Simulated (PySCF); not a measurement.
Gas-phase reaction: 2 HCOOH + 3 C2H4 ⇌ 2 CO + 2 C3H8O (1-propanol)

Energies from PySCF (xtb for GFN2), thermal terms from the rigid-rotor harmonic-oscillator model, ideal gas at 1 bar. Table values come from the NASA 1993 polynomials. S°(298 K) at PBE0/def2-TZVP differs from the NASA 1993 table for C3H8O (1-propanol) (-22 J/mol/K); whether the harmonic model or the table's entry is off was not settled. † marks an energy on the PBE0/def2-TZVP geometry and frequencies; other levels use their own. MP2 and CCSD(T) freeze the core. 6-31G* has spherical d functions here. All species are closed-shell singlets. B3LYP is the form with VWN-RPA correlation. No R ln 2 is added for the mirror-image form of C3H8O (1-propanol). MP2 isn't extrapolated to the basis-set limit; its ΔH°(298 K) is -170.9 kJ in def2-SVP and -150.4 kJ in def2-TZVPP. CCSD(T) isn't extrapolated to the basis-set limit. The harmonic model lacks anharmonicity and excited electronic states, which grow with temperature; levels with a mode under 35 cm⁻¹ are left out. Internal rotation in HCOOH, C3H8O (1-propanol) is treated as a harmonic vibration of one conformer, which makes the entropy rough. The table's entry may be an old estimate for C3H8O (1-propanol) (not checked at source).

```csv
level,"ΔH°(298 K), kJ",minus table,"ΔG°(2500 K), kJ"
table,-131.8,-,158.2
B3LYP/6-31G*,-95.4,36.4,255.6
B3LYP/def2-TZVP†,-67.2,64.6,273.3
CCSD(T)/def2-SVP†,-161.8,-30.0,178.8
GFN2-xTB,73.2,205.0,425.2
MP2/def2-SVP†,-170.9,-39.1,169.6
MP2/def2-TZVPP†,-150.4,-18.6,190.2
PBE0/def2-QZVP†,-97.6,34.2,242.9
PBE0/def2-SVP†,-104.2,27.6,236.3
PBE0/def2-TZVP,-97.9,33.9,242.7
```
